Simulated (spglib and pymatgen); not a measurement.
Space group P4/nnc, origin choice 1 (No. 126); a = 10.336 Å, b = 10.336 Å, c = 13.850 Å, α = 90.00°, β = 90.00°, γ = 90.00°

```json
[
 {"atom": "K", "site": "16k", "symmetry": "1", "x": "0.0739", "y": "0.2965", "z": "0.1454"},
 {"atom": "Zn", "site": "2b", "symmetry": "422", "x": "0.0000", "y": "0.0000", "z": "0.5000"},
 {"atom": "Tl", "site": "16k", "symmetry": "1", "x": "0.0949", "y": "0.2393", "z": "0.4109"},
 {"atom": "Tl", "site": "4e", "symmetry": "4..", "x": "0.0000", "y": "0.0000", "z": "0.2909"}
]
```

Q: How many optical modes are there at Γ, of which symmetry, and which show in IR and Raman spectra?

A: Point group 4/mmm, 38 atoms in the primitive cell, 114 modes. Γ = 7A1g + 8A2g + 6B1g + 6B2g + 15Eg + 7A1u + 8A2u + 6B1u + 6B2u + 15Eu. Acoustic: A2u + Eu. IR active: 7A2u + 14Eu. Raman active: 7A1g + 6B1g + 6B2g + 15Eg. Silent: 8A2g + 7A1u + 6B1u + 6B2u. (Labels as in phonopy's character tables, standard setting.)

Structure: Materials Project mp-1204657, relaxed with DFT. By spglib and pymatgen, symprec 0.01 Å.
